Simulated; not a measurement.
Someone proposes this structure and relaxes it. [Ga(Me)2(NH2)]+ (intended: bonds 2 C–Ga, 6 C–H, 1 Ga–N, 2 H–N), torsions set: C2-Ga1-C6-H7 = -60 deg, C2-Ga1-N10-H11 = 60 deg.

```xyz
12

Ga     0.1194    -0.0206     0.0624
C     -1.3774    -1.3884    -0.0814
H     -1.0177    -2.3254    -0.5110
H     -2.1896    -1.0177    -0.7098
H     -1.7829    -1.6126     0.9074
C      0.2544     1.7664    -0.8994
H      0.2554     1.6143    -1.9815
H      1.1800     2.2830    -0.6343
H     -0.5895     2.4155    -0.6531
N      1.4776    -0.4301     1.2152
H      2.0705    -1.2448     1.1442
H      1.5999    -0.0397     2.1413
```
Charge +1, spin multiplicity 2.

Level of theory: B3LYP (VWN5)/def2-TZVP, unrestricted as run.

After 59 energy evaluations the energy has fallen by 0.235 eV and the intended bonds are there. The end point (C2v): minimum. The set torsions now read 0, 90°.

Final geometry:
```xyz
12

Ga    -0.1079     0.0291    -0.1104
C     -1.3523    -1.4902    -0.1340
H     -0.8056    -2.4051    -0.3647
H     -2.1094    -1.3050    -0.8945
H     -1.8216    -1.5916     0.8450
C      0.3243     1.7672    -0.9164
H     -0.4148     1.9844    -1.6859
H      1.3217     1.7266    -1.3553
H      0.3033     2.5400    -0.1474
N      1.2823    -0.3448     1.3098
H      2.1666    -0.8363     1.1601
H      1.2134    -0.0744     2.2938
```

At the end point <S²> = 0.76. Bonds are judged by distance (1.2 times the sum of covalent radii, 1.32 for bridging hydrogen, 1.5 where pieces are held stiffly; atoms across a flat four-ring of two O, N, S or halogen bridges, and doubly bridged s-block atoms, are not joined).
